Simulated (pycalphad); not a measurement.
# Effect of Al content in Ce-Al

All values are pycalphad results on the COST 507 light-alloy database (1999) (1 atm), not direct measurements. The database dates from 1999; later assessments differ in places, in temperatures and in the compounds included. Amounts are mole fractions of atoms.

```csv
alloy,liquidus (K),first solid,solidus (K),phases at 500 K
Ce-5.87Al (at.%),984,FCC_A1,857,"FCC_A1 0.77, AL_CEND3L 0.23"
Ce-23.5Al (at.%),956,AL_CEND3H,857,"AL_CEND3L 0.94, FCC_A1 0.06"
Ce-47Al (at.%),1502,AL2_CEND,941,"AL_CEND 0.88, AL_CEND3L 0.12"
Ce-94Al (at.%),?,?,?,?
```

Question: Fill in the missing entries.

Answer: 
- Ce-94Al (at.%), liquidus (K): 1141
- Ce-94Al (at.%), first solid: AL11_CEND3L
- Ce-94Al (at.%), solidus (K): 897
- Ce-94Al (at.%), phases at 500 K: FCC_A1 0.72, AL11_CEND3L 0.28

Database names, with the compositions (at.%) that they take in these runs: AL_CEND3H: Ce 75 Al 25; AL_CEND3L: Ce 75 Al 25; AL2_CEND: Al 67 Ce 33; AL_CEND: Ce 50 Al 50; AL11_CEND3L: Al 79 Ce 21. FCC_A1 is fcc.
